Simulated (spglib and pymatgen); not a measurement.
```yaml
crystal:
  lattice:
    - [5.84003, 0.00000, 0.00000]
    - [0.00000, 5.84003, 0.00000]
    - [0.00000, 0.00000, 5.84003]
  atoms:
    - { symbol: Ni, position: [0.50330, 0.50330, 0.50330] }
    - { symbol: Ni, position: [0.99670, 0.49670, 0.00330] }
    - { symbol: Ni, position: [0.00330, 0.99670, 0.49670] }
    - { symbol: Ni, position: [0.49670, 0.00330, 0.99670] }
    - { symbol: As, position: [0.12287, 0.12287, 0.12287] }
    - { symbol: As, position: [0.37713, 0.87713, 0.62287] }
    - { symbol: As, position: [0.62287, 0.37713, 0.87713] }
    - { symbol: As, position: [0.87713, 0.62287, 0.37713] }
    - { symbol: Se, position: [0.87986, 0.87986, 0.87986] }
    - { symbol: Se, position: [0.62014, 0.12014, 0.37986] }
    - { symbol: Se, position: [0.37986, 0.62014, 0.12014] }
    - { symbol: Se, position: [0.12014, 0.37986, 0.62014] }
```

Q: Give the reciprocal lattice vectors (with 2π) and the volume of the Brillouin zone.

A: rows in 1/Å:
```
1.0759  0.0000  0.0000
0.0000  1.0759  0.0000
0.0000  0.0000  1.0759
```

Zone volume 1.245 Å⁻³.

Q: Reduce the Γ-centred 4×4×4 Monkhorst–Pack mesh by symmetry and time reversal: how many points are left?

A: 11 of 64.

Coordinates from mp-10846 of the Materials Project (computed, not measured). Analysis: spglib and pymatgen, 0.01 Å.
